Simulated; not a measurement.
**Decaying states in the gap of NaPCO**

A new crystal, NaPCO: structure, gap and complex bands. It is built by putting P for N in the NaCNO structure of space group R3m, with the volume rescaled by atomic radii. The parent structure comes from the Materials Project.

Method: PBEsol DFT, plane waves, PAW files, in the first sound run; inputs show where later runs differ.

This is a report of a sequence of runs, with most program output left out.

The structure was built from a prototype and need not be the compound's stable phase.

## (1) Set-up

Symmetry: R3m, No. 160, trigonal system. Conventional cell: a = 3.856 Å, b = 3.856 Å, c = 15.951 Å, α = 90.00°, β = 90.00°, γ = 120.00°. Nearest to Na lie 3 P at 2.60 Å and 3 O at 2.65 Å. Nearest to C lie 1 P at 1.25 Å and 1 O at 1.29 Å. Nearest to P lie 1 C at 1.25 Å and 1 O at 2.55 Å and 3 Na at 2.60 Å. Nearest to O lie 1 C at 1.29 Å and 1 P at 2.55 Å and 3 Na at 2.65 Å. It derives from NaCNO. P for N in the NaCNO structure of space group R3m. Farther neighbours and most contacts between anions are not listed.

## (2) Relaxing the new crystal

The substituted atoms don't fit the parent's cell, so cell and atoms relax together. A small smearing keeps the run stable in case the gap closes on the way.

The input, input.yaml:

```yaml
crystal:
  lattice:
    - [1.9277599988, 1.1129927542, 5.3171551784]
    - [-1.9277599988, 1.1129927542, 5.3171551784]
    - [0.0, -2.2259855085, 5.3171551784]
  atoms:
    - { symbol: Na, position: [0.50524, 0.50524, 0.50524] }
    - { symbol: C, position: [0.000782, 0.000782, 0.000782] }
    - { symbol: P, position: [0.922202, 0.922202, 0.922202] }
    - { symbol: O, position: [0.081775, 0.081775, 0.081775] }
kpoints:
  mp_grid: { grid: [6, 6, 6] }
scf:
  occupations: { method: gaussian, width: 0.03 }
hamiltonian:
  xc: pbesol
output:
  forces: true
  stress: true
relax:
  f_tol: 0.02
  max_steps: 60
  cell: {}
```

The run is started by

```console
dft run input.yaml --threads 2 --pin off --max-ram 4096MiB --backend cpu --events-out ev --progress --plain --runs-dir out
```

The job ended after 18 s (2 threads of Intel Xeon 6975P-C (Granite Rapids), shared host; peak memory 0.43 GiB).

Relaxation path:

```
step  energy less that of the first step (eV)  largest force component (eV/Å)  pressure (GPa)  volume (Å³)
   1                                   0.0000                         42.8797           39.48        68.45
   2                                  -4.5233                         13.3734           13.86        71.03
   3                                  -5.3173                          4.4123            5.33        75.19
   4                                  -5.4815                          1.2827            1.76        76.39
   5                                  -5.5051                          0.2869            0.22        77.50
   6                                  -5.5083                          0.0597           -0.02        77.76
   7                                  -5.5086                          0.0278           -0.01        77.90
   8                                  -5.5083                          0.0180           -0.03        78.09
   9                                  -5.5083                          0.0058            0.01        78.10
 10*                                  -5.5424                          0.0014            0.60        78.10
  11                                  -5.5461                          0.0846            0.19        80.91
  12                                  -5.5444                          0.1275           -0.06        82.52
  13                                  -5.5437                          0.0513            0.03        82.84
  14                                  -5.5439                          0.0089           -0.01        82.79
 15*                                  -5.5567                          0.0098            0.08        82.79
  16                                  -5.5558                          0.0104            0.04        84.00
  17                                  -5.5545                          0.0036            0.00        84.79
 18*                                  -5.5587                          0.0034            0.02        84.79
```

Relaxation steps marked * repeat the geometry before them on a plane-wave basis chosen anew for their cell, so energy and pressure can jump there.

Forces are held to the 6 operations that the run works with; a distortion that breaks them can't arise in this run.

```
conventional cell, symmetrised  before   after   change
                         a (Å)   3.856   4.292  +11.3 %
                         b (Å)   3.856   4.292  +11.3 %
                         c (Å)  15.951  15.947   -0.0 %
              volume (Å³/atom)   17.11   21.20  +23.9 %
```

The atoms that moved most (Å, as changes of fractional coordinates times the final cell):

```
atom     dx     dy      dz  length
 Na1  0.000  0.000  -0.281   0.281
  C2  0.000  0.000   0.234   0.234
  O4  0.000  0.000   0.160   0.160
  P3  0.000  0.000  -0.113   0.113
```

Numbers from this step:

* free energy: -3022.7090 eV
* Fermi energy: 2.992 eV
* pressure: 0.02069 GPa

The largest force component on a free atom ends at 0.0034 eV/Å.

## (3) The bulk crystal and its band edges

The energy window and the wavevectors of the next steps follow from the band edges, so these are searched first, off the mesh as well.

The input, input.yaml:

```yaml
crystal:
  lattice:
    - [2.1458134807, 1.2388859907, 5.3156423978]
    - [-2.1458134807, 1.2388859907, 5.3156423978]
    - [0.0, -2.4777719814, 5.3156423978]
  atoms:
    - { symbol: Na, position: [0.4875993989, 0.4875993989, 0.4875993989] }
    - { symbol: C, position: [0.015456709, 0.015456709, 0.015456709] }
    - { symbol: P, position: [0.9151312998, 0.9151312998, 0.9151312998] }
    - { symbol: O, position: [0.0918115923, 0.0918115923, 0.0918115923] }
kpoints:
  mp_grid: { grid: [8, 8, 8] }
  band_path: { path: [VBM, CBM], npoints: 30 }
scf:
  occupations: { method: fixed }
hamiltonian:
  xc: pbesol
output:
  eigenvalues: true
  write_potential: true
  write_density: true
  volumetric_format: npy
```

The job ended after 5 s (2 threads; peak memory 0.47 GiB; 9.6 s of CPU time).

This step gave:

| Quantity | Value |
| --- | --- |
| free energy | -3022.7091 eV |
| Fermi energy | 1.698 eV |
| gap on the k-mesh | 2.587 eV |
| gap on path | 2.587 eV, by band count; negative where bands overlap |
| direct gap on path | 3.195 eV |
| edge places on path | 0, 0.9326 1/A along the path |

Electronic bands along the path, in eV, zero at the Fermi level (highest filled level under fixed occupations); v1 is the highest filled band, c1 the lowest empty one:

```
  point     v4     v3     v2     v1    c1    c2    c3    c4
    VBM  -5.58  -4.83   0.00   0.00  3.33  3.87  3.87  6.10
halfway  -5.59  -4.43  -0.70  -0.32  3.09  4.07  4.24  6.20
    CBM  -5.61  -4.03  -1.31  -0.61  2.59  4.27  5.16  5.88
```

The searched edges give 2.59 eV, as on the mesh.

## (4) Complex bands

This step: PBEsol DFT, plane waves, PAW files; complex bands by layer matching along the plane's normal.

The same crystal is laid in a cell whose first two vectors span the (001) plane (indices of the standard conventional cell, whose axes can be ordered otherwise than in the bulk input). At fixed energy and wavevector in the plane the solver finds all kz, real and complex. A few wavevectors are listed, (0, 0), (-0.5, -0.5) and (0.5, 0) in units of the plane's reciprocal vectors; the slowest state needn't be among them.

The input, input.yaml:

```yaml
crystal:
  lattice:
    - [4.291626961, 0.0, 0.0]
    - [2.145813481, 3.716657972, 0.0]
    - [2.145813481, -1.238885991, 5.315642398]
  atoms:
    - { symbol: Na, position: [0.9751987978, 0.5124006011, 0.5372018033] }
    - { symbol: C, position: [0.030913418, 0.984543291, 0.953629873] }
    - { symbol: P, position: [0.8302625996, 0.0848687002, 0.2546061006] }
    - { symbol: O, position: [0.1836231846, 0.9081884077, 0.7245652231] }
kpoints:
  mp_grid: { grid: [8, 8, 8] }
scf:
  occupations: { method: fixed }
hamiltonian:
  xc: pbesol
output:
  eigenvalues: true
  transmission:
    leads: [[0, 0]]
    kpoints: [[0.0, 0.0], [-0.5, -0.5], [0.5, 0.0]]
    e_range: [-1.0, 3.59]
    de: 0.09
```

The job ended after 13 s (2 threads; peak memory 0.43 GiB; 18 s of CPU time).

Numbers from this step:

| Quantity | Value |
| --- | --- |
| free energy | -3022.7092 eV |
| level to which the leads are filled | 1.293 eV from the Fermi level |
| decay constant at the filling level, zone centre | 0.4534 Å⁻¹ |
| decay constant at the filling level, slowest listed point | 0.3941 Å⁻¹ |

K parallel (0, 0); values up to 1.5 1/Å, a degenerate pair printed once or twice; energies at which all values exceed this have no row. The Im kz of the slowest decaying states by energy, zero at the highest filled level on the SCF mesh:

```
energy (eV)  decay 1 (Å⁻¹)  decay 2 (Å⁻¹)  decay 3 (Å⁻¹)  decay 4 (Å⁻¹)
      -1.00          0.514          0.532           1.19           1.46
      -0.82          0.479          0.516           1.16           1.45
      -0.64          0.412          0.516           1.14           1.44
      -0.46          0.316          0.515           1.12           1.43
      -0.28          0.111          0.514           1.10           1.43
      -0.10          0.511           1.08           1.42           1.43
      -0.01          0.509           1.07           1.41           1.42
       0.08          0.191          0.507           1.06           1.41
       0.26          0.310          0.502           1.03           1.40
       0.44          0.372          0.496           1.01           1.38
       0.62          0.412          0.489          0.986           1.36
       0.80          0.439          0.480          0.962           1.34
       0.98          0.458          0.471          0.938           1.32
       1.16          0.460          0.471          0.912           1.30
       1.43          0.440          0.483          0.873           1.27
       1.61          0.424          0.486          0.845           1.25
       1.79          0.407          0.486          0.816           1.23
       1.97          0.386          0.482          0.786           1.21
       2.15          0.362          0.476          0.753           1.19
       2.33          0.333          0.467          0.718           1.17
       2.51          0.297          0.454          0.680           1.15
       2.69          0.249          0.438          0.638           1.13
       2.87          0.171          0.418          0.589           1.11
       3.05          0.392          0.529           1.09           1.24
       3.23          0.360          0.443           1.06           1.23
       3.41          0.289          0.318           1.04           1.21
       3.59          0.259          0.335           1.02           1.20
```

K parallel (-0.5, -0.5); values up to 1.5 1/Å, a degenerate pair printed once or twice; energies at which all values exceed this have no row. Im kz of the slowest decaying states against energy, zero at the highest filled level on the SCF mesh:

```
energy (eV)  decay 1 (Å⁻¹)  decay 2 (Å⁻¹)  decay 3 (Å⁻¹)  decay 4 (Å⁻¹)
      -1.00          0.358          0.367           1.17              -
      -0.82          0.273          0.397           1.15              -
      -0.64          0.110          0.417           1.13              -
      -0.46          0.431           1.12              -              -
      -0.28          0.442           1.10              -              -
      -0.10          0.169          0.449           1.08              -
      -0.01          0.222          0.451           1.07              -
       0.08          0.258          0.453           1.06              -
       0.26          0.307          0.456           1.05              -
       0.44          0.340          0.456           1.03              -
       0.62          0.362          0.454           1.01              -
       0.80          0.377          0.451          0.991              -
       0.98          0.387          0.445          0.972              -
       1.16          0.393          0.438          0.952              -
       1.43          0.394          0.423          0.922              -
       1.61          0.392          0.410          0.901              -
       1.79          0.386          0.393          0.880              -
       1.97          0.373          0.377          0.859              -
       2.15          0.347          0.365          0.836              -
       2.33          0.311          0.350          0.814           1.49
       2.51          0.192          0.310          0.331          0.790
       2.69          0.307          0.356          0.766           1.46
       2.87          0.276          0.370          0.740           1.44
       3.05          0.236          0.375          0.714           1.42
       3.23          0.113          0.178          0.376          0.686
       3.41         0.0664          0.192          0.373          0.657
       3.59          0.235          0.366          0.627           1.37
```

K parallel (0.5, 0); values up to 1.5 1/Å, a degenerate pair printed once or twice; energies at which all values exceed this have no row. The Im kz of the slowest decaying states by energy, zero at the highest filled level on the SCF mesh:

```
energy (eV)  decay 1 (Å⁻¹)  decay 2 (Å⁻¹)  decay 3 (Å⁻¹)  decay 4 (Å⁻¹)
      -1.00          0.358          0.367           1.17              -
      -0.73          0.212          0.408           1.14              -
      -0.55          0.425           1.13              -              -
      -0.28          0.442           1.10              -              -
      -0.10          0.169          0.449           1.08              -
      -0.01          0.222          0.451           1.07              -
       0.17          0.285          0.455           1.06              -
       0.35          0.325          0.456           1.04              -
       0.62          0.362          0.454           1.01              -
       0.80          0.377          0.451          0.991              -
       1.07          0.390          0.442          0.962              -
       1.34          0.395          0.428          0.932              -
       1.52          0.394          0.417          0.912              -
       1.79          0.386          0.393          0.880              -
       1.97          0.373          0.377          0.859              -
       2.24          0.331          0.358          0.825              -
       2.42          0.287          0.341          0.802           1.49
       2.69          0.307          0.356          0.766           1.46
       2.87          0.276          0.370          0.740           1.44
       3.14          0.210          0.376          0.700           1.41
       3.32          0.137          0.160          0.375          0.672
       3.59          0.235          0.366          0.627           1.37
```

At the listed wavevectors the last open channel is at -0.01 eV and the next at +2.60 eV on the grid. At +1.25 eV, the grid energy nearest the filling level (the middle of the gap on the SCF mesh), the slowest state at the listed wavevectors decays with κ = 0.394 Å⁻¹, its amplitude falling by e over 2.5 Å. Through 1 nm of this crystal that state's transmission falls by exp(−2 × 0.394 Å⁻¹ × 10 Å) = 3.8e-4.

## (5) Band edges at another level

This step: PBEsol DFT, plane waves, JTH PAW files.

The edges again with JTH files, at the same atoms.

The input, input.yaml:

```yaml
crystal:
  lattice:
    - [2.1458134807, 1.2388859907, 5.3156423978]
    - [-2.1458134807, 1.2388859907, 5.3156423978]
    - [0.0, -2.4777719814, 5.3156423978]
  atoms:
    - { symbol: Na, position: [0.4875993989, 0.4875993989, 0.4875993989] }
    - { symbol: C, position: [0.015456709, 0.015456709, 0.015456709] }
    - { symbol: P, position: [0.9151312998, 0.9151312998, 0.9151312998] }
    - { symbol: O, position: [0.0918115923, 0.0918115923, 0.0918115923] }
kpoints:
  mp_grid: { grid: [8, 8, 8] }
  band_path: { path: [VBM, CBM], npoints: 30 }
scf:
  occupations: { method: fixed }
hamiltonian:
  xc: pbesol
  pseudopotentials: { kind: paw, source: jth }
output:
  eigenvalues: true
```

It took 0.02 s on 2 threads; peak memory 0.048 GiB.

The run ended with an error.

The program's message: “Error: inconsistent input (hamiltonian.pseudopotentials.source, hamiltonian.xc, hamiltonian.pseudopotentials.xc_functional): this build's library has no table of `source: jth` for `kind: paw` and the …”

## (6) What came out

```
band gap                                         : 2.59 eV
least decay constant at mid-gap, normal to (001) : 0.394 Å⁻¹
```

**Reading.** With PBEsol, the slowest decay at the wavevectors tried is κ = 0.394 Å⁻¹, normal to (001). Through such a film the transmission near mid-gap falls as exp(−2κd), a factor of ten every 2.9 Å. A free electron under a barrier of half the gap would need a mass of 0.46 mₑ to decay at this rate. The slowest decay isn't at the zone centre. The compound is made up by substitution; its stability against other phases and against distortions of the cell's symmetry was not tested. A semilocal functional narrows gaps, so real decay constants are likely larger.

[Logs are printed without paths, hosts, clocks, repeated set-up lines and the standing remarks that a program may print on its own settings, such as how far it seeks lower states.]

[Hosts, paths, dates, database ids (printed as entryN), source tags and the programs' standing remarks are cut or masked in the printed files.]

[New means built here by substitution; the compound itself may be known and measured.]
